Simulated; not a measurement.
# Li2Sb2C (built on the sites of a database entry of Li2CN2): following an unstable mode

Which phase does Li2Sb2C (built on the sites of a database entry of Li2CN2) fall into along its unstable mode, and how much energy does it gain?

Program: an electronic-structure code. Level of theory: DFT PBEsol, scalar-relativistic, plane waves, PAW. Results are calculated unless marked as measured.

This is a report of a sequence of runs, with most program output left out.

The structure was built from a prototype and need not be the compound's stable phase.

### 1. Set-up

Symmetry: I4/mmm, No. 139, tetragonal system. Conventional cell: a = 5.595 Å, b = 5.595 Å, c = 10.477 Å, α = 90.00°, β = 90.00°, γ = 90.00°. Li has 4 Sb at 2.87 Å nearest. C has 2 Sb at 1.97 Å nearest. Sb has 1 C at 1.97 Å and 4 Li at 2.87 Å nearest. Farther neighbours are not listed.

As a file:

```cif
data_structure
_symmetry_space_group_name_H-M 'I4/mmm'
_symmetry_Int_Tables_number 139
_cell_length_a 5.5952
_cell_length_b 5.5952
_cell_length_c 10.4765
_cell_angle_alpha 90.000
_cell_angle_beta 90.000
_cell_angle_gamma 90.000
_cell_volume 327.98
loop_
_atom_site_label
_atom_site_type_symbol
_atom_site_symmetry_multiplicity
_atom_site_Wyckoff_symbol
_atom_site_fract_x
_atom_site_fract_y
_atom_site_fract_z
_atom_site_occupancy
Li1 Li 4 d 0.00000 0.50000 0.25000 1
C1 C 2 a 0.00000 0.00000 0.00000 1
Sb1 Sb 4 e 0.00000 0.00000 0.18810 1
```

### 2. Phonons on a q mesh

The cell comes from relaxations at this level that are not shown. Stability and thermal properties need the whole zone. Linear response on a 2×2×2 q mesh gives force constants as far as a supercell of that size would.

Input file input.yaml:

```yaml
crystal:
  lattice:
    - [-2.7976041163, 2.7976041163, 5.2382732829]
    - [2.7976041163, -2.7976041163, 5.2382732829]
    - [2.7976041163, 2.7976041163, -5.2382732829]
  atoms:
    - { symbol: Li, position: [0.75, 0.25, 0.5] }
    - { symbol: Li, position: [0.25, 0.75, 0.5] }
    - { symbol: C, position: [0.0, 0.0, 0.0] }
    - { symbol: Sb, position: [0.1881036161, 0.1881036161, 0.0] }
    - { symbol: Sb, position: [0.8118963839, 0.8118963839, 0.0] }
kpoints:
  mp_grid: { grid: [12, 12, 12] }
hamiltonian:
  xc: pbesol
scf:
  occupations: { method: methfessel_paxton, width: 0.2 }
output:
  eigenvalues: true
phonons:
  method: dfpt
  qmesh: [2, 2, 2]
  temperatures: { t_max: 1000, t_step: 50 }
  qpath:
    path:
      - [[0.0, 0.0, 0.0], [0.0, 0.0, 0.5], [0.25, 0.25, 0.25], [0.0, 0.5, 0.0], [0.0, 0.0, 0.0], [0.5, 0.5, -0.5], [0.32130767, 0.67869233, -0.32130767]]
      - [[-0.32130767, 0.32130767, 0.32130767], [0.0, 0.0, 0.0]]
      - [[0.0, 0.0, 0.5], [-0.14261533, 0.14261533, 0.5]]
      - [[0.5, 0.5, -0.14261533], [0.5, 0.5, -0.5]]
    npoints: 10
```

The run is started by

```bash
$ dft run input.yaml --threads 8 --pin off --max-ram 14336MiB --backend cpu --events-out ev --progress --plain --runs-dir out
```

The job ended after 9.2 min (8 threads of Arm Neoverse V2, shared host; peak memory 4.5 GiB; 72 min of CPU time).

This step gave:

```yaml
volume_per_atom: 32.80 Å³
gap_on_the_k_mesh: 0 eV
sum_rule_residual_before_enforcement: 5.11e-5 eV/Å²
lowest_frequency_on_the_path: -42.36 cm⁻¹
point_group: 4/mmm
highest_frequency_on_the_path_or_at_a_solved_wavevector: 992.6 cm⁻¹
highest_optical_mode_at_the_zone_centre_no_lo_to_term: 860.5 cm⁻¹
lowest_optical_zone_centre_mode: -10.55 cm⁻¹
lowest_mode_on_the_q_mesh_acoustic_modes_at_gamma_apart: -40.45 cm⁻¹
```

Frequencies (cm⁻¹) solved at each irreducible wavevector; negative means imaginary. Frequencies by wavevector, by row:

```
q in reciprocal lattice units  star  mode 1  mode 2  mode 3  mode 4  mode 13  mode 14  mode 15
                        0 0 0     1   -10.6   -10.6       0       0    290.3    290.3    860.5
                     0 0 -0.5     2   -40.5      -3    49.7    76.5    265.3    307.9    925.4
                     0 -0.5 0     4   -21.4    -7.3    12.2      55    289.7    294.6    966.5
               -0.5 -0.5 -0.5     1   -12.1   -12.1   -10.3   -10.3    300.1    300.1    991.8
```

Interpolated from a 2×2×2 q mesh. Phonon branches along the path, in cm⁻¹:

```
     point  branch 1  branch 2  branch 3  branch 4  branch 12  branch 13  branch 14  branch 15
         Γ       -10       -10         0         0        290        290        290        860
   halfway       -32       -27        35        51        276        279        299        914
         X       -40        -3        50        76        260        265        308        925
   halfway       -30        31        46        76        260        266        301        925
         P        28        28        44        76        267        274        288        925
   halfway        24        31        32        60        275        280        291        946
         N       -21        -7        12        55        280        290        295        967
   halfway       -18        -5         8        35        287        287        295        915
         Γ       -10       -10         0         0        290        290        290        860
   halfway       -14       -14        10        10        284        299        299        929
         M       -12       -12       -10       -10        286        300        300        992
   halfway       -18       -15        -9        30        285        295        301        993
         S       -37       -21        -4        40        283        284        302        986
jump to S0       -37       -21        -4        40        283        284        302        986
   halfway       -37       -20        -8        35        282        285        297        921
         Γ       -10       -10         0         0        290        290        290        860
 jump to X       -40        -3        50        76        260        265        308        925
   halfway       -39       -13        50        74        262        267        307        932
         R       -34       -23        49        67        266        273        306        950
jump to G′       -34       -23        49        67        266        273        306        950
   halfway       -24       -15        34        36        279        291        301        989
         M       -12       -12       -10       -10        286        300        300        992
```

Symmetry leaves 4 wavevectors to solve. The lowest mode among them, the acoustic zeros apart, lies at q = (0, 0, -0.5) and is imaginary, 40.5i cm⁻¹, so the energy falls along it.

### 3. The mode frozen in, largest atomic shift 0 Å

The mode followed lies at q = (0, -0.5, 0) with frequency 21.4i cm⁻¹, one of the unstable modes though not the softest. At small amplitude the distorted cell has space group no. 15 by a symmetry search on the positions. The undistorted cell that holds it gives the zero of energy on the same k mesh.

System of this step: Li2Sb2C (built on the sites of a database entry of Li2CN2). It takes space group I4/mmm (No. 139, tetragonal). Conventional cell: a = 5.595 Å, b = 5.595 Å, c = 10.477 Å, α = 90.00°, β = 90.00°, γ = 90.00°. Nearest to Li lie 4 Sb at 2.87 Å. Nearest to C lie 2 Sb at 1.97 Å. Sb has 1 C at 1.97 Å and 4 Li at 2.87 Å nearest. Farther neighbours are not listed.

Input file input.yaml:

```yaml
crystal:
  lattice:
    - [0.0, 5.5952082326, 0.0]
    - [-2.7976041163, 2.7976041163, 5.2382732829]
    - [8.392812349, 2.7976041163, 5.2382732829]
  atoms:
    - { symbol: Li, position: [0.25, 0.375, 0.125] }
    - { symbol: Li, position: [0.25, 0.875, 0.625] }
    - { symbol: Li, position: [0.75, 0.125, 0.375] }
    - { symbol: Li, position: [0.75, 0.625, 0.875] }
    - { symbol: C, position: [0.0, 0.5, 0.5] }
    - { symbol: C, position: [0.0, 0.0, 0.0] }
    - { symbol: Sb, position: [0.8118963839, 0.2821554242, 0.0940518081] }
    - { symbol: Sb, position: [0.8118963839, 0.7821554242, 0.5940518081] }
    - { symbol: Sb, position: [0.1881036161, 0.2178445758, 0.4059481919] }
    - { symbol: Sb, position: [0.1881036161, 0.7178445758, 0.9059481919] }
kpoints:
  mp_grid: { grid: [8, 8, 8] }
hamiltonian:
  xc: pbesol
scf:
  occupations: { method: methfessel_paxton, width: 0.2 }
output:
  forces: true
  stress: true
  eigenvalues: true
```

The job ended after 17 s (8 threads; peak memory 2.1 GiB; 2.2 min of CPU time).

Numbers from this step:

```
pressure                         : -0.001810 GPa
energy from the undistorted cell : 0 meV/atom
```

The run ends at a pressure of 0.00 GPa, with forces up to 4.8e-4 eV/Å.

### 4. The mode frozen in, largest atomic shift 0.32 Å

The atoms are moved along the unstable eigenvector, the largest shift by 0.32 Å, with the cell fixed.

Input file input.yaml:

```yaml
crystal:
  lattice:
    - [0.0, 5.5952082326, 0.0]
    - [-2.7976041163, 2.7976041163, 5.2382732829]
    - [8.392812349, 2.7976041163, 5.2382732829]
  atoms:
    - { symbol: Li, position: [0.3071917946, 0.375, 0.125] }
    - { symbol: Li, position: [0.1928082054, 0.875, 0.625] }
    - { symbol: Li, position: [0.6928082054, 0.125, 0.375] }
    - { symbol: Li, position: [0.8071917946, 0.625, 0.875] }
    - { symbol: C, position: [-0.0375321319, 0.5, 0.5] }
    - { symbol: C, position: [0.0375321319, 0.0, 0.0] }
    - { symbol: Sb, position: [0.8631077829, 0.2821554242, 0.0940518081] }
    - { symbol: Sb, position: [0.7606849849, 0.7821554242, 0.5940518081] }
    - { symbol: Sb, position: [0.1368922171, 0.2178445758, 0.4059481919] }
    - { symbol: Sb, position: [0.2393150151, 0.7178445758, 0.9059481919] }
kpoints:
  mp_grid: { grid: [8, 8, 8] }
hamiltonian:
  xc: pbesol
scf:
  occupations: { method: methfessel_paxton, width: 0.2 }
output:
  forces: true
  stress: true
  eigenvalues: true
```

Wall time 16 s (8 threads); peak memory 2.1 GiB.

Numbers from this step:

- pressure: -0.1162 GPa
- energy from the undistorted cell: -1.429 meV/atom

The energy, extrapolated to zero smearing, is -1.43 meV/atom against the undistorted cell.

The run ends at a pressure of -0.12 GPa, with forces up to 0.096 eV/Å.

### 5. Energy along the mode, all amplitudes (two of the runs are shown above)

An imaginary frequency means negative curvature, so the energy should fall and then rise again as anharmonic terms take over.

This step gave:

* depth at the lowest point sampled: 1.429 meV/atom
* largest atomic shift at that point: 0.32 Å

Table of energy from the parent by largest atomic shift:

```
largest atomic shift (Å)  energy from the parent (meV/atom)
                   0.000                                  0
                   0.040                             -0.058
                   0.080                             -0.224
                   0.140                             -0.624
                   0.220                              -1.22
                   0.320                              -1.43
                   0.450                              0.837
                   0.600                               9.64
```

Displacement at unit largest shift by atom:

```
atom  x (Å)  y (Å)  z (Å)  size
 Li1   0.00   1.00   0.00  1.00
 Li2   0.00  -1.00   0.00  1.00
 Li3   0.00  -1.00   0.00  1.00
 Li4   0.00   1.00   0.00  1.00
  C5   0.00  -0.66   0.00  0.66
  C6   0.00   0.66   0.00  0.66
 Sb7   0.00   0.90   0.00  0.90
 Sb8   0.00  -0.90   0.00  0.90
 Sb9   0.00  -0.90   0.00  0.90
Sb10   0.00   0.90   0.00  0.90
```

The lowest of the steps tried is at 0.32 Å, 1.43 meV/atom below the parent; the bottom of the well need not coincide with a step.

### 6. Relaxation from the frozen mode

Starting from the lowest point found, all atoms and the cell are let go, so that strain and other modes of the same symmetry can join in.

input.yaml: that of step 4 with these lines changed.

```diff
@@ -26 +26,6 @@
   eigenvalues: true
+relax:
+  adjacent_minimum: "off"
+  f_tol: 0.002
+  max_steps: 120
+  cell: { stress_tol: 0.03 }
```

Elapsed: 3.1 min, on 8 threads; peak memory 2.2 GiB; 24 min of CPU time.

Step by step:

```
step  energy less that of the first step (eV)  largest force component (eV/Å)  pressure (GPa)  volume (Å³)
   1                                   0.0000                          0.0889           -0.12       327.98
   2                                  -0.0109                          0.0498            0.02       323.68
   3                                  -0.0151                          0.0184            0.00       323.24
   4                                  -0.0177                          0.0673           -0.12       322.08
   5                                  -0.0200                          0.0147           -0.05       319.62
   6                                  -0.0208                          0.0121           -0.03       318.65
   7                                  -0.0214                          0.0110            0.01       317.32
   8                                  -0.0218                          0.0057            0.00       316.42
   9                                  -0.0219                          0.0041            0.00       316.19
  10                                  -0.0219                          0.0003            0.00       316.27
 11*                                  -0.0197                          0.0006           -0.01       316.27
```

Relaxation steps marked * repeat the geometry before them on a plane-wave basis chosen anew for their cell, so energy and pressure can jump there. Relaxation step 9 was tried and not accepted.

The run keeps the 4 symmetry operations that it works with, so distortions that break them were not tested.

```
     cell as run  before  after  change
           a (Å)   5.595  5.667  +1.3 %
           b (Å)   6.565  6.517  -0.7 %
           c (Å)  10.281  9.924  -3.5 %
           α (°)   79.94  82.02  +2.6 %
           β (°)   74.21  73.41  -1.1 %
           γ (°)   64.78  64.23  -0.8 %
volume (Å³/atom)   32.80  31.63  -3.6 %
```

The atoms that moved most (Å, as changes of fractional coordinates times the final cell):

```
atom      dx      dy      dz  length
 Sb9  -0.036  -0.073  -0.077   0.112
 Sb8   0.036  -0.073   0.077   0.112
 Sb7   0.036   0.073   0.077   0.112
Sb10  -0.036   0.073  -0.077   0.112
 Li4   0.014   0.079  -0.015   0.082
 Li3   0.014  -0.079  -0.015   0.082
 Li2  -0.014  -0.079   0.015   0.082
 Li1  -0.014   0.079   0.015   0.082
```

Final coordinates:

```cif
data_structure
_symmetry_space_group_name_H-M 'P 1'
_symmetry_Int_Tables_number 1
_cell_length_a 5.6666
_cell_length_b 6.5174
_cell_length_c 9.9237
_cell_angle_alpha 82.016
_cell_angle_beta 73.411
_cell_angle_gamma 64.232
_cell_volume 316.27
loop_
_atom_site_label
_atom_site_type_symbol
_atom_site_fract_x
_atom_site_fract_y
_atom_site_fract_z
_atom_site_occupancy
Li1 Li 0.31976 0.37837 0.12447 1
Li2 Li 0.17740 0.87837 0.62447 1
Li3 Li 0.68024 0.12163 0.37553 1
Li4 Li 0.82260 0.62163 0.87553 1
C5 C 0.95695 0.50000 0.50000 1
C6 C 0.04305 0.00000 0.00000 1
Sb7 Sb 0.86817 0.29033 0.10139 1
Sb8 Sb 0.74011 0.79033 0.60139 1
Sb9 Sb 0.13183 0.20967 0.39861 1
Sb10 Sb 0.25989 0.70967 0.89861 1
```

Numbers from this step:

- pressure: -0.006053 GPa
- volume per atom: 31.63 Å³

The distorted start has space group C2/c; the relaxation ends in C2/c.

### 7. The phases reached

The phases reached along the modes that were followed are set side by side.

Energies are those of the first relaxation, on the mesh of the frozen mode; space group, volume and gap are those of the last relaxation. Phases, by row:

```
            mode frozen in  space group  energy from parent (meV/atom)  volume (Å³/atom)  gap on mesh (eV)  lowest zone-centre optical mode (cm⁻¹)  largest shift (Å)
                    parent       I4/mmm                              0              32.8                 0                                       –                  –
q = (0, 0, -0.5), 40i cm⁻¹       I4/mmm                         -330.6             18.47                 0                                   -33.6               2.28
q = (0, -0.5, 0), 21i cm⁻¹         C2/c                           -3.4             31.63                 0                                       –              0.404
```

### 8. What came out

| Property | Result |
| --- | --- |
| unstable mode of the parent | q = (0, -0.5, 0), 21i cm⁻¹ |
| depth at the lowest point sampled | 1.43 meV/atom |
| largest atomic shift at that point | 0.32 Å |
| space group reached (within 0.01 Å) | C2/c |
| energy gained over the parent (first relaxation, on the mesh of the frozen mode) | 3.40 meV/atom |
| volume per atom, phase reached | 31.6 Å³ |

**Reading.** Along this mode the structure falls into C2/c, 3.40 meV/atom below the parent. At the parent's cell the well is 1.429 meV/atom deep on the steps tried, with its lowest point at a shift of 0.32 Å. Relaxing atoms and cell changes the gain by +1.97 meV/atom against the lowest step (energies at zero smearing). The modes of the phase reached were not computed on this path. Of the 2 patterns followed to their end from this parent, this one ends 327 meV/atom above the lowest, I4/mmm. Each path keeps the symmetry of its pattern, so a lower phase may lie along a pattern not tried. With no gap, or one that is small against the smearing, the frequencies hang on the k mesh and the smearing, most of all near Kohn anomalies. Spin-orbit coupling is left out, which can matter for the heavy elements here. A phonon run warned that its eigensolver left some bands unconverged in a pass. The starting cell was built on a prototype and not taken from a measurement, so the phase need not exist.

[Logs are printed without paths, hosts, clocks, repeated set-up lines and the standing remarks that a program may print on its own settings, such as how far it seeks lower states.]

[Hosts, paths, dates, database ids (printed as entryN), source tags and the programs' standing remarks are cut or masked in the printed files.]
